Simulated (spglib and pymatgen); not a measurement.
## SrTa$_{2}$O$_{6}$: a form to analyse

The cell below is in an arbitrary setting: basis, origin, orientation and order of atoms are not standard.

```
CELL_PARAMETERS angstrom
    -10.83314     8.00510     5.58373
      0.78908    -4.83709     2.77985
      8.12042    -2.99533     3.90358
ATOMIC_POSITIONS crystal
  O  0.40230 0.20730 0.84272
  O  0.16084 0.20730 0.10126
  O  0.81777 0.90990 0.55751
  O  0.50744 0.63321 0.16370
  O  0.55570 0.00147 0.28028
  O  0.74537 0.50854 0.38647
  O  0.90230 0.42738 0.34272
  O  0.24537 0.72478 0.88647
  O  0.17723 0.53685 0.61765
  O  0.05570 0.06489 0.78028
  O  0.81777 0.50854 0.95887
  O  0.31777 0.12614 0.05751
  O  0.67723 0.09783 0.11765
  O  0.66084 0.42738 0.60126
  O  0.05570 0.63321 0.21196
  O  0.00744 0.00147 0.23202
  O  0.38591 0.53685 0.32633
  O  0.31777 0.72478 0.45887
  O  0.74537 0.90990 0.98511
  O  0.55570 0.56979 0.71196
  O  0.24537 0.12614 0.48511
  O  0.50744 0.06489 0.73202
  O  0.00744 0.56979 0.66370
  O  0.88591 0.09783 0.82633
  Sr 0.49157 0.10489 0.43199
  Sr 0.07157 0.10489 0.51199
  Sr 0.57157 0.52979 0.01199
  Sr 0.99157 0.52979 0.93199
  Ta 0.38904 0.34776 0.58400
  Ta 0.67410 0.28692 0.85998
  Ta 0.17410 0.34776 0.86906
  Ta 0.88904 0.77784 0.08400
  Ta 0.38904 0.85684 0.07492
  Ta 0.17410 0.85684 0.35998
  Ta 0.67410 0.77784 0.36906
  Ta 0.88904 0.28692 0.57492
```

Question: Determine the space group and list the independent atoms.

Answer: Orthorhombic, point group mmm, Pearson symbol oP36; the primitive cell holds 36 atoms. Sites, in one of the equivalent choices of origin:

Space group Pnma (No. 62); a = 11.066 Å, b = 7.642 Å, c = 5.635 Å, α = 90.00°, β = 90.00°, γ = 90.00°

```csv
atom,site,symmetry,x,y,z
Sr,4c,.m.,0.4600,0.2500,0.0375
Ta,8d,1,0.1425,0.0045,0.0350
O,4c,.m.,0.1293,0.2500,0.1400
O,4c,.m.,0.3543,0.2500,0.4695
O,8d,1,0.0241,0.0342,0.7817
O,8d,1,0.2138,0.5493,0.3581
```

Coordinates from mp-17715 of the Materials Project (computed, not measured). (spglib and pymatgen; tolerance 0.01 Å.)
